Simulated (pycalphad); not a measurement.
An equivalent pycalphad script:

```python
from pycalphad import Database, equilibrium, calculate, variables as v
import numpy as np
db = Database('COST507.tdb')
comps = ['AL', 'LI', 'MG', 'VA']
phases = ['AL12MG17', 'AL2LI3', 'AL4LI9', 'ALLI', 'ALLIMG_TAU', 'ALMG_BETA', 'ALMG_EPS', 'ALMG_GAMMA', 'BCC_A2', 'FCC_A1', 'HCP_A3', 'LIQUID']
eq = equilibrium(db, comps, phases, {v.X('LI'): 0.0016, v.X('MG'): 0.0892, v.T: np.arange(1100, 349, -20), v.P: 101325, v.N: 1}, output=['HM', 'SM'])
```

CALPHAD calculation (pycalphad, COST 507 light-alloy database (1999)), 1 atm. The data set is of 1999 and partly superseded. Amounts are mole fractions of atoms. Kinetics are ignored, which matters at the lower temperatures.

Results at three of the temperatures:

```
T = 680.00 K, P = 101325 Pa, N = 1 mol of atoms
G = -25405 J/mol, H = 10956 J/mol, S = 53.47 J/(mol K)  (SER reference)
chemical potentials (J/mol): Al -24327, Li -77039, Mg -35468
phase             fraction      x(Al)      x(Li)      x(Mg)
FCC_A1              1.0000     0.9092     0.0016     0.0892
```

```
T = 660.00 K, P = 101325 Pa, N = 1 mol of atoms
G = -24345 J/mol, H = 10377 J/mol, S = 52.61 J/(mol K)  (SER reference)
chemical potentials (J/mol): Al -23317, Li -75119, Mg -33909
phase             fraction      x(Al)      x(Li)      x(Mg)
FCC_A1              1.0000     0.9092     0.0016     0.0892
```

```
T = 540.00 K, P = 101325 Pa, N = 1 mol of atoms
G = -18381 J/mol, H = 6651 J/mol, S = 46.36 J/(mol K)  (SER reference)
chemical potentials (J/mol): Al -17539, Li -64046, Mg -26137
phase             fraction      x(Al)      x(Li)      x(Mg)
FCC_A1              0.9151     0.9368     0.0017     0.0614
ALMG_BETA           0.0849     0.6114       none     0.3886
```

Changes of the phase set, refined by bisection:

```
T (°C)  phases above     phases below
------  ------------  ---------------
618.8         liquid     fcc + liquid
532.7   fcc + liquid              fcc
327.4            fcc  ALMG_BETA + fcc
```

Database names, with the compositions (at.%) that they take in these runs: ALMG_BETA: Al 61 Mg 39. FCC_A1 is fcc. An entry "none" or "no" means that the model of the phase leaves that element out.
